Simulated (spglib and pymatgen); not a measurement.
Space group R-3c, hexagonal axes (No. 167); a = 8.1058 Å, b = 8.1058 Å, c = 21.0726 Å, α = 90.00°, β = 90.00°, γ = 120.00°

| atom | site | symmetry | x | y | z |
|---|---|---|---|---|---|
| Nd | 6b | -3. | 0.0000 | 0.0000 | 0.0000 |
| Al | 36f | 1 | 0.1943 | 0.2044 | 0.1369 |
| Al | 6a | 32 | 0.0000 | 0.0000 | 0.2500 |
| Au | 18e | .2 | 0.3216 | 0.3216 | 0.2500 |

### Question
How many optical modes are there at Γ, of which symmetry, and which show in IR and Raman spectra?

### Answer
Point group -3m, 22 atoms in the primitive cell, 66 modes. Γ = 4A1g + 6A2g + 10Eg + 5A1u + 7A2u + 12Eu. Acoustic: A2u + Eu. IR active: 6A2u + 11Eu. Raman active: 4A1g + 10Eg. Silent: 6A2g + 5A1u. (Labels as in phonopy's character tables, standard setting.)

Structure: Materials Project mp-16622, relaxed with DFT. By spglib and pymatgen, symprec 0.01 Å.
